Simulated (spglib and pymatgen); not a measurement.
Space group P-1 (No. 2); a = 7.081 Å, b = 7.529 Å, c = 8.033 Å, α = 83.51°, β = 68.93°, γ = 87.69°

```
atom  site  symmetry       x       y       z
----  ----  --------  ------  ------  ------
Cs      2i         1  0.0901  0.7009  0.2793
Mg      1h        -1  0.5000  0.5000  0.5000
H       2i         1  0.1072  0.2487  0.0891
H       2i         1  0.6110  0.6979  0.1564
H       2i         1  0.3704  0.1769  0.7017
H       2i         1  0.2716  0.0273  0.4519
P       2i         1  0.3735  0.2512  0.2374
P       2i         1  0.7789  0.1948  0.2488
O       2i         1  0.9779  0.1983  0.0785
O       2i         1  0.3048  0.3160  0.0825
O       2i         1  0.6156  0.2177  0.1458
O       2i         1  0.4254  0.2912  0.7139
O       2i         1  0.2740  0.0628  0.3226
O       2i         1  0.7429  0.0102  0.3542
O       2i         1  0.7633  0.3522  0.3546
O       2i         1  0.3355  0.3744  0.3821
```

Problem. List all atoms of the conventional cell.

Solution. 31 atoms, in fractional coordinates:

```
atom       x       y       z
----  ------  ------  ------
Cs    0.0901  0.7009  0.2793
Cs    0.9099  0.2991  0.7207
Mg    0.5000  0.5000  0.5000
H     0.1072  0.2487  0.0891
H     0.8928  0.7513  0.9109
H     0.3890  0.3021  0.8436
H     0.6110  0.6979  0.1564
H     0.3704  0.1769  0.7017
H     0.6296  0.8231  0.2983
H     0.2716  0.0273  0.4519
H     0.7284  0.9727  0.5481
P     0.3735  0.2512  0.2374
P     0.6265  0.7488  0.7626
P     0.2211  0.8052  0.7512
P     0.7789  0.1948  0.2488
O     0.0221  0.8017  0.9215
O     0.9779  0.1983  0.0785
O     0.3048  0.3160  0.0825
O     0.6952  0.6840  0.9175
O     0.3844  0.7823  0.8542
O     0.6156  0.2177  0.1458
O     0.4254  0.2912  0.7139
O     0.5746  0.7088  0.2861
O     0.2740  0.0628  0.3226
O     0.7260  0.9372  0.6774
O     0.2571  0.9898  0.6458
O     0.7429  0.0102  0.3542
O     0.2367  0.6478  0.6454
O     0.7633  0.3522  0.3546
O     0.3355  0.3744  0.3821
O     0.6645  0.6256  0.6179
```

The structure is the DFT-relaxed one (GGA, GGA+U or r2SCAN) of Materials Project entry mp-866620. Analysis: spglib and pymatgen, 0.01 Å.
